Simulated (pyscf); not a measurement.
Optimised with ωB97X-D3(BJ)/def2-SVP in PySCF.

**Question.** How much does it cost (ΔH, 298 K, ωB97M-D3(BJ)/def2-TZVP) to split F–C(F)(F)–CH₂–Cl (SMILES FC(F)(F)CCl) at its C–C bond into F–C•(F)–F + •H₂C–Cl?

**Answer.** C–C to F–C•(F)–F + •H₂C–Cl: 4.09 eV. The 7 functionals that were run give +3.70 (r²SCAN) to +4.11 eV (M06-2X).
